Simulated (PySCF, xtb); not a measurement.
Si(Cl)2(Br)(Me) (CH3BrCl2Si), SMILES C[Si](Cl)(Cl)Br.

Harmonic wavenumbers (cm⁻¹) from GFN2-xTB run with xtb at its own minimum, in rising order: 104, 110, 116, 162, 168, 176, 358, 482, 514, 756, 838, 841, 1380, 1461, 1461, 3034, 3037, 3041.

What does TPSSh-D3(BJ)/def2-SVP (PySCF 2.14.0) give at its own minimum? (The exact figures need the calculation; the answer reports its results.)

130, 138, 170, 187, 201, 208, 385, 532, 583, 749, 813, 817, 1286, 1441, 1442, 3041, 3146, 3148. Paired by order, the mean absolute difference is 42 cm⁻¹ and the zero-point energies are 25.8 and 26.3 kcal/mol.
